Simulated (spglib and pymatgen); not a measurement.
```cif
data_O50Ta18V2
_chemical_formula_sum 'Ta18 V2 O50'
_space_group_name_H-M_alt 'I-4'
_space_group_IT_number 82
_space_group_name_Hall 'I -4'
_cell_length_a 15.75433
_cell_length_b 15.75433
_cell_length_c 3.83337
_cell_angle_alpha 90.000
_cell_angle_beta 90.000
_cell_angle_gamma 90.000
loop_
_atom_site_label
_atom_site_type_symbol
_atom_site_symmetry_multiplicity
_atom_site_Wyckoff_symbol
_atom_site_fract_x
_atom_site_fract_y
_atom_site_fract_z
_atom_site_occupancy
Ta1 Ta 8 g 0.39680 0.22010 0.25140 1
Ta2 Ta 8 g 0.17630 0.11860 0.24640 1
Ta3 Ta 2 d 0.50000 0.00000 0.25000 1
V1 V 2 b 0.00000 0.00000 0.50000 1
O1 O 8 g 0.05610 0.07300 0.26000 1
O2 O 2 c 0.00000 0.50000 0.25000 1
O3 O 8 g 0.11280 0.24750 0.25210 1
O4 O 8 g 0.28320 0.17680 0.25590 1
O5 O 8 g 0.22120 0.01130 0.24540 1
O6 O 8 g 0.44790 0.11550 0.24990 1
O7 O 8 g 0.34160 0.35240 0.25140 1
```

Task: With the formal charges Ta +5, V +5, O -2, give the electrostatic site potentials and the Ewald energy per formula unit.

Result: Ewald energy -1966.97 eV per Ta9VO25 (-189784 kJ/mol). Potentials: Ta (8g at 0.397, 0.220, 0.251) -52.10 V, Ta (8g at 0.176, 0.119, 0.246) -50.57 V, Ta (2d) -57.40 V, V (2b) -52.01 V, O (8g at 0.056, 0.073, 0.260) 29.60 V, O (2c) 21.11 V, O (8g at 0.113, 0.248, 0.252) 27.71 V, O (8g at 0.283, 0.177, 0.256) 25.87 V, O (8g at 0.221, 0.011, 0.245) 26.15 V, O (8g at 0.448, 0.115, 0.250) 23.27 V, O (8g at 0.342, 0.352, 0.251) 28.81 V (zero of potential: the cell average). This is the point-charge term alone, without repulsion, polarisation or covalency.

Coordinates from mp-17857 of the Materials Project (computed, not measured). Worked out with spglib and pymatgen to 0.01 Å.
